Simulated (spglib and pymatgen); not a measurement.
TbZrSb: tetragonal, a = 4.2802 Å, b = 4.2802 Å, c = 16.6702 Å, α = 90.00°, β = 90.00°, γ = 90.00°.

Q: Give the spacings of the planes (3 1 -2) and (2 -1 1) and the angle between them.

A: d(3 1 -2) = 1.336 Å, d(2 -1 1) = 1.902 Å, angle between normals 47.5°; both lie in the zone [-1 -7 -5].

Q: Compute d for (3 0 -2) and (-2 3 3) and their interplanar angle.

A: d(3 0 -2) = 1.406 Å, d(-2 3 3) = 1.161 Å, angle between normals 124.7°; both lie in the zone [6 -5 9].

Q: Compute d for (100) and (-2 1 1) and their interplanar angle.

A: d(100) = 4.280 Å, d(-2 1 1) = 1.902 Å, angle between normals 152.7°; both lie in the zone [0 -1 1].

Structure: Materials Project mp-4075, relaxed with DFT. (spglib and pymatgen; tolerance 0.01 Å.)
